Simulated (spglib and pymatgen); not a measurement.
**Mn$_{3}$V$_{2}$O$_{8}$: one structure**

```cif
data_Mn12O32V8
_chemical_formula_sum 'Mn12 V8 O32'
_space_group_name_H-M_alt 'Cmce'
_space_group_IT_number 64
_space_group_name_Hall '-C 2ac 2'
_cell_length_a 6.15387
_cell_length_b 11.72534
_cell_length_c 8.40921
_cell_angle_alpha 90.000
_cell_angle_beta 90.000
_cell_angle_gamma 90.000
loop_
_atom_site_label
_atom_site_type_symbol
_atom_site_symmetry_multiplicity
_atom_site_Wyckoff_symbol
_atom_site_fract_x
_atom_site_fract_y
_atom_site_fract_z
_atom_site_occupancy
Mn1 Mn 8 e 0.25000 0.36204 0.25000 1
Mn2 Mn 4 a 0.00000 0.00000 0.00000 1
V1 V 8 f 0.00000 0.12047 0.38173 1
O1 O 16 g 0.22891 0.38285 0.00077 1
O2 O 8 f 0.00000 0.00012 0.75122 1
O3 O 8 f 0.00000 0.24693 0.27438 1
```

Problem. Compute the powder pattern for Mo Kα radiation (λ = 0.71073 Å).

Solution. Simulated powder pattern, Mo Kα, λ = 0.71073 Å (kinematic, ideal powder, no thermal factors, no anomalous dispersion; the 30 strongest lines at most, above 1 %, up to 2θ = 45°):

```csv
2θ (°),I/Imax (%),hkl
6.95,15,(020)
8.48,13,(021)
11.94,20,(022)
12.26,38,(112)
13.29,59,(131)
13.93,24,(040)
14.99,9.6,(220)
15.74,14,(132)
15.76,100,(221)
16.16,51,(023)
16.39,24,(113)
19.28,30,(240)
19.29,26,(151)
19.46,15,(004)
22.50,6.6,(312)
23.09,8.2,(331)
23.63,12,(204)
25.04,11,(313)
25.36,20,(261)
25.40,10,(025)
25.55,9.2,(115)
25.61,12,(063)
26.71,22,(400)
26.76,9.3,(262)
27.53,75,(244)
28.06,16,(080)
31.37,13,(423)
37.34,6.0,(463)
37.72,7.1,(227)
39.13,8.7,(480)
```

The structure is the DFT-relaxed one (GGA, GGA+U or r2SCAN) of Materials Project entry mp-17899. Analysis: spglib and pymatgen, 0.01 Å.
